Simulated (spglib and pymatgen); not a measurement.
Simulated powder pattern, Co Kα, λ = 1.79026 Å (kinematic, ideal powder, no thermal factors, no anomalous dispersion; the 14 strongest lines at most, above 1 %, up to 2θ = 90°):

| 2θ (°) | I/Imax (%) |
|---|---|
| 15.92 | 61 |
| 23.64 | 24 |
| 31.87 | 100 |
| 32.16 | 23 |
| 33.90 | 43 |
| 36.10 | 42 |
| 36.53 | 26 |
| 38.58 | 24 |
| 38.82 | 34 |
| 39.35 | 66 |
| 42.24 | 34 |
| 51.45 | 21 |
| 62.15 | 19 |
| 63.06 | 18 |

Task: To which candidate does the pattern belong?
(A) Ca2MnAs2H4O10, P2₁/c (No. 14), a = 5.9545 Å, b = 13.1673 Å, c = 5.7917 Å, α = γ = 90.00°, β = 108.13°
(B) Ca2MnP2H4O10, P-1 (No. 2), a = 5.5728 Å, b = 5.8482 Å, c = 6.6402 Å, α = 90.15°, β = 102.48°, γ = 108.80°
(C) Ca2Mn2Si4H6O17, C2 (No. 5), a = 9.0887 Å, b = 6.0364 Å, c = 12.0317 Å, α = γ = 90.00°, β = 94.14°
(D) KCa2P4H11O18, P1 (No. 1), a = 5.7008 Å, b = 6.3536 Å, c = 12.2859 Å, α = 76.48°, β = 84.39°, γ = 65.00°

Result: B, Ca2MnP2H4O10, P-1 (No. 2), a = 5.5728 Å, b = 5.8482 Å, c = 6.6402 Å, α = 90.15°, β = 102.48°, γ = 108.80°

Other candidates: Ca2Mn2Si4H6O17, DFT-relaxed, Materials Project mp-744672; Ca2MnAs2H4O10, DFT-relaxed, Materials Project mp-23716; KCa2P4H11O18, DFT-relaxed, Materials Project mp-697128.

Coordinates from mp-23718 of the Materials Project (computed, not measured). By spglib and pymatgen, symprec 0.01 Å.
